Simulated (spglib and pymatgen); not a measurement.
Total pair distribution g(r) of the ideal crystal, all pairs weighted alike, broadened by a Gaussian of σ = 0.08 Å:

```
r (Å) | g(r)
      1.7 |  0.00
      1.8 | # 0.17
      1.9 | ######### 1.52
      2.0 | ################### 3.20
      2.1 | ######### 1.55
      2.2 | # 0.17
      2.3 |  0.01
      2.4 |  0.05
      2.5 | ## 0.27
      2.6 | ## 0.33
      2.7 | #### 0.59
      2.8 | ################ 2.72
      2.9 | ############################## 4.98
      3.0 | ################# 2.80
      3.1 | #### 0.62
      3.2 | # 0.22
      3.3 | ## 0.25
      3.4 | ## 0.41
      3.5 | #### 0.67
      3.6 | ##### 0.87
      3.7 | ### 0.50
      3.8 | # 0.13
      3.9 | ### 0.53
      4.0 | ####### 1.21
      4.1 | ###### 1.02
      4.2 | ##### 0.83
      4.3 | #### 0.69
      4.4 | #### 0.73
      4.5 | ###### 1.00
      4.6 | ######## 1.25
      4.7 | ##### 0.82
      4.8 | ####### 1.16
      4.9 | ######### 1.47
      5.0 | ############### 2.49
      5.1 | ############# 2.15
      5.2 | ###### 0.95
      5.3 | ### 0.44
      5.4 | ## 0.38
      5.5 | ## 0.33
      5.6 | ### 0.45
      5.7 | ##### 0.86
      5.8 | ######### 1.45
      5.9 | ######## 1.28
      6.0 | ###### 0.96
```

### Question
Pick the candidate that matches the pair distribution.
A) Rb2TaF7, Pmmn, origin choice 1 (No. 59), a = 5.8237 Å, b = 5.8890 Å, c = 10.4652 Å, α = β = γ = 90.00°
B) Rb3MgH5, I4/mcm (No. 140), a = b = 8.0247 Å, c = 12.3239 Å, α = β = γ = 90.00°
C) Rb3TiF7, P4/mbm (No. 127), a = b = 8.0601 Å, c = 5.9362 Å, α = β = γ = 90.00°
D) RbMgF3, P6₃/mmc (No. 194), a = b = 5.8223 Å, c = 14.1833 Å, α = β = 90.00°, γ = 120.00°

### Answer
D, RbMgF3, P6₃/mmc (No. 194), a = b = 5.8223 Å, c = 14.1833 Å, α = β = 90.00°, γ = 120.00°

Other candidates: Rb3MgH5, DFT-relaxed, Materials Project mp-643712; Rb2TaF7, DFT-relaxed, Materials Project mp-1219778; Rb3TiF7, DFT-relaxed, Materials Project mp-12245.

The structure is the DFT-relaxed one (GGA, GGA+U or r2SCAN) of Materials Project entry mp-541813. By spglib and pymatgen, symprec 0.01 Å.
